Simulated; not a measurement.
# TaAs: one structure

Space group Fm-3m (No. 225); a = b = c = 5.2376 Å, α = β = γ = 90.00°

| atom | site | symmetry | x | y | z |
|---|---|---|---|---|---|
| As | 4a | m-3m | 0.0000 | 0.0000 | 0.0000 |
| Ta | 4b | m-3m | 0.5000 | 0.5000 | 0.5000 |

Task: List the spots of the zero-order Laue zone for the beam along [001].

Result: one of each Friedel pair, out to 0.85 1/Å (kinematic intensities, thin crystal, no double diffraction; above 0.5 % of the strongest):

```tsv
hkl	g (1/Å)	d (Å)	I (%)
200	0.382	2.619	100
020	0.382	2.619	100
220	0.540	1.852	56
2 -2 0	0.540	1.852	56
400	0.764	1.309	28
040	0.764	1.309	28
420	0.854	1.171	22
4 -2 0	0.854	1.171	22
240	0.854	1.171	22
2 -4 0	0.854	1.171	22
```

Cell and atoms are relaxed ones (r2SCAN, not spin-polarised, no dispersion term). These elements were put into this structure type; it need not be a real phase. Worked out with spglib and pymatgen to 0.01 Å.
